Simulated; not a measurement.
# What each level gives and costs: Ti₃N₂O₃ (Cmcm, 16 atoms in the cell)

Cell: a = 5.1286 Å, b = 5.1286 Å, c = 9.6337 Å, α = 90.00°, β = 90.00°, γ = 137.16°.

Program: an electronic-structure code, default PAW files made with PBE; each row names its functional.

Base settings: basis.ecutwfc = 420 eV; kpoints.mp_grid.grid = 3 3 2; hamiltonian.xc = pbe0; hamiltonian.pseudopotentials = {kind: paw} (the program's default PAW files); scf.occupations.method = fixed.

Differences are taken from PBE0, a reference of convenience: it is no measurement, and no ranking of the functionals follows.

Core times come from one kind of shared machine and are given to one figure; runs under 30 s give none.

The starting cell comes from a database of computed structures (which also holds hypothetical and non-ambient phases and stackings), without a prior relaxation at this level. Its lattice was rescaled by a random factor within 2.5 % of one. In the base run, with a pressure of about 12 GPa the cell is away from its equilibrium volume at this level. The program's pressure includes its estimate of the finite-basis (Pulay) stress. Another mesh or the band path of this cell gives a smaller gap, so this value is not converged in the mesh.

```tsv
level	gap on the mesh less reference (eV)	pressure less reference (GPa)	largest difference in the force on any atom (eV/Å)	core time / reference (rough)
PBEsol	-2.026	-0.33	0.193	–
HSE06	-0.728	0.07	0.005	1
PBE0	0.000	0.00	0.000	1
```

PBEsol ran in under 30 s, against roughly 200 s for PBE0.

Keys are those of the program.
